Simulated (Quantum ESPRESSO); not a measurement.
A self-consistent single point of Au (Fm-3m, 1 atom in the cell) with Quantum ESPRESSO

Level of theory: PBE, GBRV 1.5 ultrasoft (PBE) pseudopotentials (plane waves; Quantum ESPRESSO).

The input file:

```fortran
&CONTROL
  calculation = 'scf',
  prefix = 'Au',
  outdir = './tmp/',
  pseudo_dir = './',
  tprnfor = .true.,
  tstress = .true.,
/
&SYSTEM
  ibrav = 2,
  celldm(1) = 7.85973756,
  nat = 1,
  ntyp = 1,
  ecutwfc = 40,
  ecutrho = 320,
  occupations = 'smearing',
  smearing = 'cold',
  degauss = 0.0073499,
/
&ELECTRONS
  conv_thr = 1.0d-9,
  mixing_beta = 0.7,
/
ATOMIC_SPECIES
Au   196.9666  au_pbe_v1.uspp.F.UPF
ATOMIC_POSITIONS {angstrom}
Au    0.00000000    0.00000000    0.00000000
K_POINTS {automatic}
14 14 14  0 0 0
```

The program printed (abridged):

```
     G-vector sticks info
     --------------------
     sticks:   dense  smooth     PW     G-vecs:    dense   smooth      PW
     Sum         673     349    121                11791     4111     869

     bravais-lattice index     =            2
     lattice parameter (alat)  =       7.8597  a.u.
     unit-cell volume          =     121.3848 (a.u.)^3
     number of atoms/cell      =            1
     number of atomic types    =            1
     number of electrons       =        11.00
     number of Kohn-Sham states=           10
     kinetic-energy cutoff     =      40.0000  Ry
     charge density cutoff     =     320.0000  Ry
     scf convergence threshold =      1.0E-09
     mixing beta               =       0.7000
     number of iterations used =            8  plain     mixing
     Exchange-correlation= SLA  PW   PBE  PBE
                           (   1   4   3   4   0   0   0)

     crystal axes: (cart. coord. in units of alat)
               a(1) = (  -0.500000   0.000000   0.500000 )
               a(2) = (   0.000000   0.500000   0.500000 )
               a(3) = (  -0.500000   0.500000   0.000000 )

     reciprocal axes: (cart. coord. in units 2 pi/alat)
               b(1) = ( -1.000000 -1.000000  1.000000 )
               b(2) = (  1.000000  1.000000  1.000000 )
               b(3) = ( -1.000000  1.000000 -1.000000 )

     ./au_pbe_v1.uspp.F.UPF
     Pseudo is Ultrasoft + core correction, Zval = 11.0
     Using radial grid of  985 points,  7 beta functions with:
     Q(r) pseudized with  6 coefficients,  rinner =    1.900   1.900   1.900
                                                       1.900   1.900   1.900
                                                       1.900

     atomic species   valence    mass     pseudopotential
     Au               11.00   196.96660     Au( 1.00)

     48 Sym. Ops., with inversion, found

   Cartesian axes

     site n.     atom                  positions (alat units)
         1        Au     tau(   1) = (   0.0000000   0.0000000   0.0000000  )

     number of k points=   104  Marzari-Vanderbilt smearing, width (Ry)=  0.0073

     Number of k-points >= 100: set verbosity='high' to print them.

     Dense  grid:    11791 G-vectors     FFT dimensions: (  32,  32,  32)

     Smooth grid:     4111 G-vectors     FFT dimensions: (  24,  24,  24)

     Initial potential from superposition of free atoms

     starting charge      10.9999, renormalised to      11.0000

     Self-consistent Calculation

     iteration #  1     ecut=    40.00 Ry     beta= 0.70
     Davidson diagonalization with overlap
     ethr =  1.00E-02,  avg # of iterations =  4.8

     Threshold (ethr) on eigenvalues was too large:
     Diagonalizing with lowered threshold

     Davidson diagonalization with overlap
     ethr =  5.79E-04,  avg # of iterations =  1.1

     total energy              =    -114.96368283 Ry
     estimated scf accuracy    <       0.06308153 Ry

     iteration #  2     ecut=    40.00 Ry     beta= 0.70
     Davidson diagonalization with overlap
     ethr =  5.73E-04,  avg # of iterations =  2.1

     total energy              =    -114.98124823 Ry
     estimated scf accuracy    <       0.03236650 Ry

     iteration #  3     ecut=    40.00 Ry     beta= 0.70
     Davidson diagonalization with overlap
     ethr =  2.94E-04,  avg # of iterations =  1.9

     total energy              =    -114.98795915 Ry
     estimated scf accuracy    <       0.00009510 Ry

   [... 3 blocks of this kind left out ...]

     iteration #  7     ecut=    40.00 Ry     beta= 0.70
     Davidson diagonalization with overlap
     ethr =  5.43E-11,  avg # of iterations =  4.5

     total energy              =    -114.98805440 Ry
     estimated scf accuracy    <          2.2E-09 Ry

     iteration #  8     ecut=    40.00 Ry     beta= 0.70
     Davidson diagonalization with overlap
     ethr =  1.96E-11,  avg # of iterations =  2.0

     End of self-consistent calculation

     Number of k-points >= 100: set verbosity='high' to print the bands.

     the Fermi energy is    14.3164 ev

!    total energy              =    -114.98805441 Ry
     estimated scf accuracy    <          8.8E-13 Ry
     smearing contrib. (-TS)   =       0.00008089 Ry
     internal energy E=F+TS    =    -114.98813529 Ry

     The total energy is F=E-TS. E is the sum of the following terms:
     one-electron contribution =       8.87797656 Ry
     hartree contribution      =       8.95274081 Ry
     xc contribution           =     -62.23528587 Ry
     ewald contribution        =     -70.58356678 Ry

     convergence has been achieved in   8 iterations

     Forces acting on atoms (cartesian axes, Ry/au):

     atom    1 type  1   force =     0.00000000    0.00000000    0.00000000

     Total force =     0.000000     Total SCF correction =     0.000000

          total   stress  (Ry/bohr**3)                   (kbar)     P=       -5.74
  -0.00003904  -0.00000000  -0.00000000           -5.74       -0.00       -0.00
  -0.00000000  -0.00003904   0.00000000           -0.00       -5.74        0.00
  -0.00000000   0.00000000  -0.00003904           -0.00        0.00       -5.74

   JOB DONE.
```

The run converged in 8 iterations.

The starting cell comes from a database of computed structures (which also holds hypothetical and non-ambient phases and stackings), without a prior relaxation at this level. Its lattice was rescaled by a random factor within 2.5 % of one.
